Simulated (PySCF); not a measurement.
C3H7Se, doublet, geometry from GFN2-xTB. Base run: B3LYP/6-311G** (PySCF).

Here is a job for PySCF.
```python
from pyscf import gto, scf, dft

mol = gto.M(
    atom='''
C     1.468780   -0.254328    0.865439
Se    0.415542   -0.053767   -0.616285
C    -1.180845    0.709700    0.266033
C    -1.832707   -0.283997    1.206586
H     2.428486   -0.710648    0.700098
H     1.398659    0.495013    1.636415
H    -0.844089    1.601608    0.798234
H    -1.856278    1.006271   -0.537224
H    -1.118785   -0.617674    1.957055
H    -2.678682    0.180148    1.710734
H    -2.189094   -1.154874    0.660020
''',
    basis='6-311g**',
    charge=0,
    spin=1,
    verbose=4,
)

mf = dft.UKS(mol)
mf.xc = 'b3lyp'
mf.kernel()
```

The base run was repeated with changes; each row names its change, and settings that it needs were set with it.

```json
[
 {"change": "base", "ΔE vs base (mEh)": "0.000", "fitting functions": "-", "dipole (D)": "1.35"},
 {"change": "exchange = seminumerical (SGX) (with mf = sgx.sgx_fit(mf, auxbasis='def2-universal-jfit'); with mf.with_df.dfj = True)", "ΔE vs base (mEh)": "-0.343", "fitting functions": "282", "dipole (D)": "1.35"},
 {"change": "auxbasis = def2-universal-jfit", "ΔE vs base (mEh)": "4668.7", "fitting functions": "282", "dipole (D)": "1.36"},
 {"change": "auxbasis = cc-pvqz-jkfit", "ΔE vs base (mEh)": "-0.048", "fitting functions": "893", "dipole (D)": "1.35"},
 {"change": "auxbasis = even-tempered beta=1.6", "ΔE vs base (mEh)": "0.005", "fitting functions": "1362", "dipole (D)": "1.35"},
 {"change": "auxbasis = def2-tzvp-ri", "ΔE vs base (mEh)": "-7690.4", "fitting functions": "492", "dipole (D)": "1.31"},
 {"change": "auxbasis = even-tempered beta=3.0", "ΔE vs base (mEh)": "-2.990", "fitting functions": "619", "dipole (D)": "1.35"},
 {"change": "auxbasis = autoaux", "ΔE vs base (mEh)": "-0.012", "fitting functions": "946", "dipole (D)": "1.35"},
 {"change": "auxbasis = even-tempered beta=2.0", "ΔE vs base (mEh)": "-0.030", "fitting functions": "913", "dipole (D)": "1.35"},
 {"change": "auxbasis = default (with mf = mf.density_fit())", "ΔE vs base (mEh)": "-0.061", "fitting functions": "654", "dipole (D)": "1.35"}
]
```

A fitting set is made for a task (jfit for Coulomb, jkfit for Coulomb and exchange, ri for correlation) and for a family of orbital bases.

Open shells are given as the SCF converged; they aren't shown to be the lowest states, and a large step between rows can be another state.
